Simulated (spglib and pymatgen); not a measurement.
**Ce2CoGe4Ru3 structure problem**

Ce$_{2}$CoGe$_{4}$Ru$_{3}$: tetragonal, a = 4.2069 Å, b = 4.2069 Å, c = 10.0685 Å, α = 90.00°, β = 90.00°, γ = 90.00°.

Q: Compute d for (3 -2 2) and (3 3 -2) and their interplanar angle.

A: d(3 -2 2) = 1.137 Å, d(3 3 -2) = 0.973 Å, angle between normals 81.7°; both lie in the zone [-2 12 15].

Q: Compute d for (-2 3 2) and (112) and their interplanar angle.

A: d(-2 3 2) = 1.137 Å, d(112) = 2.561 Å, angle between normals 73.8°; both lie in the zone [4 6 -5].

Q: Compute d for (-2 3 1) and (-1 1 0) and their interplanar angle.

A: d(-2 3 1) = 1.159 Å, d(-1 1 0) = 2.975 Å, angle between normals 13.1°; both lie in the zone [-1 -1 1].

Structure: Materials Project mp-1227056, relaxed with DFT. Analysis: spglib and pymatgen, 0.01 Å.
